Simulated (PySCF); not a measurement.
Gas-phase reaction: 4 SiHF3 + F2 + 2 FO = 4 SiF4 + 2 H2O

Computed with PySCF and rigid-rotor harmonic-oscillator thermochemistry at 1 bar. Table values come from the NASA 1993 polynomials. † marks an energy on the PBE0/def2-TZVP geometry and frequencies; other levels use their own. MP2 freezes the core. 6-31G* has spherical d functions here. Open shells (unrestricted): FO (multiplicity 2, electronic degeneracy 4); the rest are closed-shell singlets. Spin-orbit splitting is ignored; it lowers the true energy and changes the entropy of FO. B3LYP is the form with VWN-RPA correlation. MP2 isn't extrapolated to the basis-set limit; its ΔH°(298 K) is -2293.1 kJ in def2-SVP and -2455.1 kJ in def2-TZVPP. The harmonic model lacks anharmonicity and excited electronic states, which grow with temperature; levels with a mode under 35 cm⁻¹ are left out. The table's entry may be an old estimate for SiHF3, FO (not checked at source).

ΔH° and ΔS° at 298 K: table -2358 kJ, -237 J/K; B3LYP/6-31G* -2071 kJ, -234 J/K; M06-2X/def2-TZVP† -2353 kJ, -235 J/K; MP2/def2-TZVPP† -2455 kJ, -235 J/K.

Task: With the heat capacities included, give log10 K at 600, 800, 1000, 1200, 1600 K for each.

Result: 
```
T (K)  table  B3LYP/6-31G*  M06-2X/def2-TZVP†  MP2/def2-TZVPP†
-----  -----  ------------  -----------------  ---------------
600    193.0         168.2              192.7            201.6
800    141.7         123.2              141.5            148.2
1000   111.0          96.2              110.8            116.2
1200    90.4          78.2               90.3             94.8
1600    64.7          55.7               64.7             68.1
```
Ten kJ in ΔG° is worth 0.87 decades in K at 600 K and 0.33 at 1600 K. Holding ΔH° and ΔS° at their 298 K values would give 64.6 (table), 55.4 (B3LYP/6-31G*), 64.5 (M06-2X/def2-TZVP†) at 1600 K.
